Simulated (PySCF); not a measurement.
A structure optimised at TPSSh-D3(BJ)/def2-TZVP, used in a PySCF frequency run:

```xyz
3

Al     0.0000     0.0000     0.0000
Cl     0.0000     0.0000    -2.0021
Cl     0.0000     0.0000     2.0021
```
Charge +1, spin multiplicity 1.

Question: Write its SMILES, formula and point group.

Answer: [Cl][Al+][Cl], AlCl2, D∞h

Question: What are its rotational constants (standard atomic weights)?

Answer: 1.7783 GHz (linear rotor, B only)
